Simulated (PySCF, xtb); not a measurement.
Be₃, SMILES [Be]1[Be][Be]1.

Harmonic wavenumbers (cm⁻¹) from GFN2-xTB run with xtb at its own minimum, in rising order: 347, 347, 539.

Task: What does PySCF with PBE-D3(BJ)/def2-TZVPD give at its own minimum? (Estimate from the structure and the level; the computed values follow.)

Result: 453, 453, 515. Paired by order, the mean absolute difference is 79 cm⁻¹ and the zero-point energies are 1.8 and 2.0 kcal/mol.
